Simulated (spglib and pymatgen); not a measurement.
**Rb₂NaHoF₆: a form to analyse**

Space group Fm-3m (No. 225); a = 8.979 Å, b = 8.979 Å, c = 8.979 Å, α = 90.00°, β = 90.00°, γ = 90.00°

| atom | site | symmetry | x | y | z |
|---|---|---|---|---|---|
| Rb | 8c | -43m | 0.2500 | 0.2500 | 0.2500 |
| Na | 4a | m-3m | 0.0000 | 0.0000 | 0.0000 |
| Ho | 4b | m-3m | 0.5000 | 0.5000 | 0.5000 |
| F | 24e | 4m.m | 0.0000 | 0.0000 | 0.2583 |

Problem. With the formal charges Rb +1, Na +1, Ho +3, F -1, give the electrostatic site potentials and the Ewald energy per formula unit.

Solution. Ewald energy -87.01 eV per Rb2NaHoF6 (-8395 kJ/mol). Potentials: Rb (8c) -8.63 V, Na (4a) -13.30 V, Ho (4b) -26.49 V, F (24e) 10.67 V (zero of potential: the cell average). This is the point-charge term alone, without repulsion, polarisation or covalency.

Structure: Materials Project mp-15317, relaxed with DFT. Worked out with spglib and pymatgen to 0.01 Å.
